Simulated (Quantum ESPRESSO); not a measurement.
# Relaxation of the atoms of Mg2C3 (P1, 10 atoms in the cell) at several settings

```xyz
10
Lattice="5.2915 0.0000 0.0000 0.0000 6.4479 0.0000 0.0000 0.0000 3.7422" Properties=species:S:1:pos:R:3 pbc="T T T"
Mg     4.7519     1.4056     1.9403
Mg     0.4791     5.1179     1.7614
Mg     2.1393     1.8275    -0.0737
Mg     3.2250     4.7283     0.0573
C      3.7316     5.6727     1.9025
C      1.4655     0.5548     1.9522
C      1.0465     4.0546     0.0715
C      4.1954     2.4094     0.1349
C      0.0896     3.1834    -0.0779
C      2.6878     0.0614     1.6870
```

Base: LDA (PZ), GBRV 1.5 ultrasoft (LDA) pseudopotentials run with Quantum ESPRESSO 7.5. Its settings: ecutwfc = 40 Ry; ecutrho = 200 Ry; occupations = fixed; potentials = {Mg: mg_lda_v1.4.uspp.F.UPF, C: c_lda_v1.2.uspp.F.UPF}; K_POINTS = automatic 4 3 5 0 0 0; nbnd = 36; conv_thr = 1e-10 Ry; mixing_beta = 0.5. Starting volume 12.77 Å³ per atom.

Each line gives the change from the base single point and the result:

- calculation: scf → relax; tprnfor: true → default; tstress: true → default: largest force (vector length) 0.025 eV/Å; relaxation steps 17; free energy against the base single point -133.9 meV/atom.
- atoms moved at random; calculation: scf → relax; tprnfor: true → default; tstress: true → default; conv_thr: 1e-10 Ry → 7.3e-05 Ry; forc_conv_thr: default → 0.0012 Ry/bohr: largest force (vector length) 0.028 eV/Å; relaxation steps 18; free energy against the base single point -133.9 meV/atom.
- atoms moved at random; calculation: scf → relax; tprnfor: true → default; tstress: true → default; forc_conv_thr: default → 0.0012 Ry/bohr: largest force (vector length) 0.028 eV/Å; relaxation steps 18; free energy against the base single point -133.9 meV/atom.

The starting cell comes from a database of computed structures (which also holds hypothetical and non-ambient phases and stackings), without a prior relaxation at this level. Its atoms were displaced at random from the sites of space group no. 58. In the base run, forces exceed 1 eV/Å.
